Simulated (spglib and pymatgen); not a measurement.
The cell below is in an arbitrary setting: basis, origin, orientation and order of atoms are not standard.

```yaml
crystal:
  lattice:
    - [-1.58969, -8.92854, -0.37066]
    - [6.63263, -5.67890, 2.47824]
    - [-4.56110, -3.90411, 2.47404]
  atoms:
    - { symbol: Mo, position: [0.85713, 0.71489, 0.32676] }
    - { symbol: Mo, position: [0.66390, 0.95226, 0.90250] }
    - { symbol: Mo, position: [0.18039, 0.29063, 0.19278] }
    - { symbol: Mo, position: [0.71199, 0.09740, 0.51604] }
    - { symbol: Mo, position: [0.32553, 0.90812, 0.00350] }
    - { symbol: Mo, position: [0.37362, 0.05326, 0.61704] }
    - { symbol: S, position: [0.11850, 0.76999, 0.27174] }
    - { symbol: S, position: [0.86324, 0.89105, 0.04832] }
    - { symbol: S, position: [0.17428, 0.11447, 0.47122] }
    - { symbol: S, position: [0.51876, 0.28172, 0.03873] }
    - { symbol: S, position: [0.91902, 0.23553, 0.24780] }
    - { symbol: S, position: [0.26350, 0.36973, 0.78226] }
    - { symbol: S, position: [0.51876, 0.72380, 0.48081] }
    - { symbol: S, position: [0.77402, 0.63579, 0.73728] }
```

Task: Find the space group, the conventional cell and the occupied Wyckoff positions.

Result: Trigonal, point group -3, Pearson symbol hR14; the primitive cell holds 14 atoms. Sites, in one of the equivalent choices of origin:

Space group R-3, hexagonal axes (No. 148); a = 9.2889 Å, b = 9.2889 Å, c = 10.9841 Å, α = 90.00°, β = 90.00°, γ = 120.00°

```
atom  site  symmetry       x       y       z
----  ----  --------  ------  ------  ------
Mo     18f         1  0.0160  0.1772  0.3893
S      18f         1  0.0186  0.3817  0.2486
S       6c        3.  0.0000  0.0000  0.2210
```

Coordinates from mp-2164 of the Materials Project (computed, not measured). (spglib and pymatgen; tolerance 0.01 Å.)
